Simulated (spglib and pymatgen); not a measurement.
Space group P-62m (No. 189); a = b = 6.885 Å, c = 4.151 Å, α = β = 90.00°, γ = 120.00°

```tsv
atom	site	symmetry	x	y	z
Li	3g	m2m	0.7673	0.7673	0.5000
Lu	3f	m2m	0.0000	0.5734	0.0000
Ge	2d	-6..	0.3333	0.6667	0.5000
Ge	1a	-62m	0.0000	0.0000	0.0000
```

Problem. List the spots of the zero-order Laue zone for the beam along [011].

Solution. one of each Friedel pair, out to 0.66 1/Å (kinematic intensities, thin crystal, no double diffraction; above 0.5 % of the strongest):

| hkl | g (1/Å) | d (Å) | I (%) |
|---|---|---|---|
| 100 | 0.168 | 5.963 | 12 |
| 1 -1 1 | 0.294 | 3.407 | 1.1 |
| 0 1 -1 | 0.294 | 3.407 | 1.1 |
| 200 | 0.335 | 2.981 | 79 |
| 2 -1 1 | 0.377 | 2.650 | 100 |
| 1 1 -1 | 0.377 | 2.650 | 100 |
| 300 | 0.503 | 1.988 | 56 |
| 3 -1 1 | 0.505 | 1.981 | 19 |
| 2 1 -1 | 0.505 | 1.981 | 19 |
| 1 -2 2 | 0.563 | 1.777 | 21 |
| 2 -2 2 | 0.587 | 1.703 | 35 |
| 0 2 -2 | 0.587 | 1.703 | 35 |
| 4 -1 1 | 0.651 | 1.536 | 38 |
| 3 1 -1 | 0.651 | 1.536 | 38 |
| 3 -2 2 | 0.655 | 1.527 | 16 |
| 1 2 -2 | 0.655 | 1.527 | 16 |

The structure is the DFT-relaxed one (GGA, GGA+U or r2SCAN) of Materials Project entry mp-1205878. By spglib and pymatgen, symprec 0.01 Å.
